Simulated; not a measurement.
DFT, PBE, plane waves, the program's default PAW files: ScOF, atoms displaced (from the phase in space group 14, mp-4662) (O4F4Sc4), 12 atoms. Basis and mesh were picked for this test and aren't claimed converged.

```json
{
  "cell": "5.28, 4.88, 5.74 Å; 90, 91.3, 90°",
  "distance_to_the_nearest_atom": "1.94 to 2.20 Å",
  "task": "single point",
  "k mesh": "4×4×4",
  "hamiltonian.xc": "pbe",
  "kind_of_files": "paw",
  "scf.occupations.method": "fermi_dirac",
  "scf.occupations.width": "0.05 eV",
  "output.forces": "true",
  "binding of workers (--pin)": "off",
  "k-point pools (--kpoint-pools)": "1",
  "memory maximum (--max-ram)": "8GiB",
  "accuracy": "medium (default)",
  "basis.precision": "auto (default)",
  "basis.xc_grid": "2 (default)",
  "scf.eigensolver.kind": "auto (default)",
  "scf.mixing.algorithm": "auto (default)",
  "scf.mixing.preconditioner": "auto (default)",
  "scf.convergence.dr2_threshold": "1.48193e-07 (default)",
  "scf.lower_state_search": "light (default)",
  "k-points after symmetry": "36",
  "bands_at_the_start": "60",
  "electrons": "96",
  "plane waves at Γ": "2885",
  "cutoff (eV)": "420",
  "FFT grid": "36×36×40",
  "symmetry_operations": "1"
}
```

One run each. The counts of a restarted run leave out the earlier run.

All on 4 threads. Base settings, kept where nothing else is said: earlier_run = none (default) (scf.initial_density.chi_scale, scf.initial_density.normalization, checkpoint.read, checkpoint.density_extrapolation, kpoints.initial_grid not set). The settings tried:
- the base settings
- scf.initial_density.chi_scale = 0, scf.initial_density.normalization = cell
- checkpoint.read = first.ck, earlier_run = first_atom_moved_ang=0.03 orbitals_saved=true, checkpoint.density_extrapolation = none
- checkpoint.read = first.ck, earlier_run = first_atom_moved_ang=0.1 orbitals_saved=false, checkpoint.density_extrapolation = none
- checkpoint.read = first.ck, earlier_run = first_atom_moved_ang=0.1 orbitals_saved=false, checkpoint.density_extrapolation = follow_atoms
- scf.initial_density.chi_scale = 0.1
- checkpoint.read = first.ck, earlier_run = first_atom_moved_ang=0.1 orbitals_saved=false
- checkpoint.read = first.ck, earlier_run = first_atom_moved_ang=0.3 orbitals_saved=false
- checkpoint.read = first.ck, earlier_run = first_atom_moved_ang=0.03 orbitals_saved=false
- checkpoint.read = first.ck, earlier_run = first_atom_moved_ang=0 orbitals_saved=false scf.convergence.dr2_threshold=0.001
- checkpoint.read = first.ck, earlier_run = first_atom_moved_ang=0 orbitals_saved=false kpoints.mp_grid.grid=2×2×2
- kpoints.initial_grid = auto
- checkpoint.read = first.ck, earlier_run = first_atom_moved_ang=0 orbitals_saved=true scf.convergence.dr2_threshold=0.001
- checkpoint.read = first.ck, earlier_run = first_atom_moved_ang=0 orbitals_saved=false hamiltonian.xc=lda

Name the extremes by SCF iterations (all cycles of the run, searches included): fewest, most, and any that don't converge.

Fewest SCF iterations (all cycles of the run, searches included), with those close behind: checkpoint.read = first.ck, earlier_run = first_atom_moved_ang=0 orbitals_saved=false scf.convergence.dr2_threshold=0.001 (3); checkpoint.read = first.ck, earlier_run = first_atom_moved_ang=0 orbitals_saved=true scf.convergence.dr2_threshold=0.001 (3); checkpoint.read = first.ck, earlier_run = first_atom_moved_ang=0 orbitals_saved=false kpoints.mp_grid.grid=2×2×2 (5); checkpoint.read = first.ck, earlier_run = first_atom_moved_ang=0.03 orbitals_saved=false (6). Most among those that reach the base run's result: kpoints.initial_grid = auto (12); scf.initial_density.chi_scale = 0, scf.initial_density.normalization = cell (12); scf.initial_density.chi_scale = 0.1 (12); checkpoint.read = first.ck, earlier_run = first_atom_moved_ang=0.1 orbitals_saved=false, checkpoint.density_extrapolation = none (11); checkpoint.read = first.ck, earlier_run = first_atom_moved_ang=0.03 orbitals_saved=true, checkpoint.density_extrapolation = none (10); checkpoint.read = first.ck, earlier_run = first_atom_moved_ang=0 orbitals_saved=false hamiltonian.xc=lda (9); checkpoint.read = first.ck, earlier_run = first_atom_moved_ang=0.3 orbitals_saved=false (9). All converged.

```json
[
 {"setting": "checkpoint.read = first.ck, earlier_run = first_atom_moved_ang=0 orbitals_saved=false scf.convergence.dr2_threshold=0.001", "SCF iterations (all cycles of the run, searches included)": "3", "applications of H to a band": "23986", "end": "converged"},
 {"setting": "checkpoint.read = first.ck, earlier_run = first_atom_moved_ang=0 orbitals_saved=true scf.convergence.dr2_threshold=0.001", "SCF iterations (all cycles of the run, searches included)": "3", "applications of H to a band": "17233", "end": "converged"},
 {"setting": "checkpoint.read = first.ck, earlier_run = first_atom_moved_ang=0 orbitals_saved=false kpoints.mp_grid.grid=2×2×2", "SCF iterations (all cycles of the run, searches included)": "5", "applications of H to a band": "29027", "end": "converged"},
 {"setting": "checkpoint.read = first.ck, earlier_run = first_atom_moved_ang=0.03 orbitals_saved=false", "SCF iterations (all cycles of the run, searches included)": "6", "applications of H to a band": "30709", "end": "converged"},
 {"setting": "the base settings", "SCF iterations (all cycles of the run, searches included)": "7", "applications of H to a band": "29612", "end": "converged"},
 {"setting": "checkpoint.read = first.ck, earlier_run = first_atom_moved_ang=0.1 orbitals_saved=false", "SCF iterations (all cycles of the run, searches included)": "8", "applications of H to a band": "36790", "end": "converged"},
 {"setting": "checkpoint.read = first.ck, earlier_run = first_atom_moved_ang=0.1 orbitals_saved=false, checkpoint.density_extrapolation = follow_atoms", "SCF iterations (all cycles of the run, searches included)": "8", "applications of H to a band": "36790", "end": "converged"},
 {"setting": "checkpoint.read = first.ck, earlier_run = first_atom_moved_ang=0.3 orbitals_saved=false", "SCF iterations (all cycles of the run, searches included)": "9", "applications of H to a band": "39874", "end": "converged"},
 {"setting": "checkpoint.read = first.ck, earlier_run = first_atom_moved_ang=0 orbitals_saved=false hamiltonian.xc=lda", "SCF iterations (all cycles of the run, searches included)": "9", "applications of H to a band": "39250", "end": "converged"},
 {"setting": "checkpoint.read = first.ck, earlier_run = first_atom_moved_ang=0.03 orbitals_saved=true, checkpoint.density_extrapolation = none", "SCF iterations (all cycles of the run, searches included)": "10", "applications of H to a band": "47096", "end": "converged"},
 {"setting": "checkpoint.read = first.ck, earlier_run = first_atom_moved_ang=0.1 orbitals_saved=false, checkpoint.density_extrapolation = none", "SCF iterations (all cycles of the run, searches included)": "11", "applications of H to a band": "43270", "end": "converged"},
 {"setting": "scf.initial_density.chi_scale = 0.1", "SCF iterations (all cycles of the run, searches included)": "12", "applications of H to a band": "49885", "end": "converged"},
 {"setting": "scf.initial_density.chi_scale = 0, scf.initial_density.normalization = cell", "SCF iterations (all cycles of the run, searches included)": "12", "applications of H to a band": "47277", "end": "converged"},
 {"setting": "kpoints.initial_grid = auto", "SCF iterations (all cycles of the run, searches included)": "12", "applications of H to a band": "33984", "end": "converged"}
]
```

Keys are those of the program.
